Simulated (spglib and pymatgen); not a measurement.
Space group P-1 (No. 2); a = 4.763 Å, b = 4.790 Å, c = 5.149 Å, α = 63.02°, β = 62.70°, γ = 60.74°

```csv
atom,site,symmetry,x,y,z
Co,1a,-1,0.0000,0.0000,0.0000
Co,1h,-1,0.5000,0.5000,0.5000
F,2i,1,0.2503,0.8763,0.2608
F,2i,1,0.6052,0.2563,0.2544
F,2i,1,0.1202,0.3849,0.7509
```

Problem. Treat the ions as point charges Co +3, F -1: what are the Madelung potentials and the lattice sum per formula unit?

Solution. Ewald energy -68.14 eV per CoF3 (-6575 kJ/mol). Potentials: Co (1a) -31.14 V, Co (1h) -32.21 V, F (2i at 0.250, 0.876, 0.261) 13.77 V, F (2i at 0.605, 0.256, 0.254) 13.65 V, F (2i at 0.120, 0.385, 0.751) 13.84 V (zero of potential: the cell average). This is the point-charge term alone, without repulsion, polarisation or covalency.

Structure: Materials Project mp-559473, relaxed with DFT. By spglib and pymatgen, symprec 0.01 Å.
